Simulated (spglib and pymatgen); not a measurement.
BaDyFe$_{4}$O$_{7}$ structure problem

Here is the system:

```cif
data_Ba2Dy2Fe8O14
_chemical_formula_sum 'Ba2 Dy2 Fe8 O14'
_space_group_name_H-M_alt 'P 1'
_space_group_IT_number 1
_cell_length_a 6.29466
_cell_length_b 9.37838
_cell_length_c 6.44870
_cell_angle_alpha 90.000
_cell_angle_beta 91.523
_cell_angle_gamma 90.000
loop_
_space_group_symop_operation_xyz
  'x, y, z'
loop_
_atom_site_label
_atom_site_type_symbol
_atom_site_fract_x
_atom_site_fract_y
_atom_site_fract_z
_atom_site_occupancy
Ba1 Ba 0.76160 0.00160 0.27100 1
Ba2 Ba 0.23840 0.50160 0.72900 1
Dy1 Dy 0.25440 0.75190 0.25070 1
Dy2 Dy 0.74560 0.25190 0.74930 1
Fe1 Fe 0.00520 0.36850 0.26780 1
Fe2 Fe 0.99480 0.86850 0.73220 1
Fe3 Fe 0.27200 0.12520 0.50170 1
Fe4 Fe 0.72800 0.62520 0.49830 1
Fe5 Fe 0.23030 0.12250 0.00810 1
Fe6 Fe 0.76970 0.62250 0.99190 1
Fe7 Fe 0.48100 0.35740 0.21840 1
Fe8 Fe 0.51900 0.85740 0.78160 1
O1 O 0.22810 0.99130 0.25160 1
O2 O 0.77190 0.49130 0.74840 1
O3 O 0.23690 0.50050 0.26300 1
O4 O 0.76310 0.00050 0.73700 1
O5 O 0.54060 0.22680 0.45560 1
O6 O 0.45940 0.72680 0.54440 1
O7 O 0.94930 0.23080 0.05140 1
O8 O 0.05070 0.73080 0.94860 1
O9 O 0.44140 0.27760 0.93680 1
O10 O 0.55860 0.77760 0.06320 1
O11 O 0.03140 0.27350 0.53330 1
O12 O 0.96860 0.77350 0.46670 1
O13 O 0.75480 0.49040 0.25060 1
O14 O 0.24520 0.99040 0.74940 1
```

**Question.** What is the symmetry of this crystal? Give space group, standard cell and sites.

**Answer.** Monoclinic, point group 2, Pearson symbol mP26; the primitive cell holds 26 atoms. Sites, in one of the equivalent choices of origin:

Space group P2₁ (No. 4); a = 6.2947 Å, b = 9.3784 Å, c = 6.4487 Å, α = γ = 90.00°, β = 91.52°

```json
[
 {"atom": "Ba", "site": "2a", "symmetry": "1", "x": "0.7616", "y": "0.0016", "z": "0.2710"},
 {"atom": "Dy", "site": "2a", "symmetry": "1", "x": "0.2544", "y": "0.7519", "z": "0.2507"},
 {"atom": "Fe", "site": "2a", "symmetry": "1", "x": "0.0052", "y": "0.3685", "z": "0.2678"},
 {"atom": "Fe", "site": "2a", "symmetry": "1", "x": "0.2720", "y": "0.1252", "z": "0.5017"},
 {"atom": "Fe", "site": "2a", "symmetry": "1", "x": "0.2303", "y": "0.1225", "z": "0.0081"},
 {"atom": "Fe", "site": "2a", "symmetry": "1", "x": "0.4810", "y": "0.3574", "z": "0.2184"},
 {"atom": "O", "site": "2a", "symmetry": "1", "x": "0.2281", "y": "0.9913", "z": "0.2516"},
 {"atom": "O", "site": "2a", "symmetry": "1", "x": "0.2369", "y": "0.5005", "z": "0.2630"},
 {"atom": "O", "site": "2a", "symmetry": "1", "x": "0.5406", "y": "0.2268", "z": "0.4556"},
 {"atom": "O", "site": "2a", "symmetry": "1", "x": "0.9493", "y": "0.2308", "z": "0.0514"},
 {"atom": "O", "site": "2a", "symmetry": "1", "x": "0.5586", "y": "0.7776", "z": "0.0632"},
 {"atom": "O", "site": "2a", "symmetry": "1", "x": "0.0314", "y": "0.2735", "z": "0.5333"},
 {"atom": "O", "site": "2a", "symmetry": "1", "x": "0.7548", "y": "0.4904", "z": "0.2506"}
]
```

Structure: Materials Project mp-1192895, relaxed with DFT. By spglib and pymatgen, symprec 0.01 Å.
